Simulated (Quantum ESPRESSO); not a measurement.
K2TlAsF6, space group Fm-3m (No. 225):

```
K2TlAsF6
1.0
    0.00000     4.69300     4.69300
    4.69300     0.00000     4.69300
    4.69300     4.69300     0.00000
K Tl As F
2 1 1 6
Direct
  0.75000   0.75000   0.75000
  0.25000   0.25000   0.25000
  0.50000   0.50000   0.50000
  0.00000   0.00000   0.00000
  0.77992   0.22008   0.22008
  0.22008   0.77992   0.77992
  0.22008   0.77992   0.22008
  0.77992   0.22008   0.77992
  0.22008   0.22008   0.77992
  0.77992   0.77992   0.22008
```
Geometry: a computed entry of the Materials Project; it was not checked against measured cells. It is K2TlAsF6 in Fm-3m; whether this form has been observed was not checked. Stability against distortions was not tested.

| site | Wyckoff letter | site symmetry |
|---|---|---|
| K | c | -43m |
| Tl | b | m-3m |
| As | a | m-3m |
| F | e | 4mm |

Cores are frozen. Against all-electron runs on small test molecules, this scheme's |Vzz| missed by −6 to +4 % (−29 % in KF) on F.

Question: Where does symmetry force the field gradient to vanish or to be axial, and what does the PAW reconstruction of the field gradient on a scalar-relativistic PBE ground state (a modified build of Quantum ESPRESSO, JTH datasets) give?

Answer: 
```
site                                by symmetry  Vzz (a.u.)   η_Q
----  -----------------------------------------  ----------  ----
K                         vanishes (cubic site)           0     –
Tl                        vanishes (cubic site)           0     –
As                        vanishes (cubic site)           0     –
F     axial, η = 0 (an axis of order 3 or more)       0.810  0.00
```
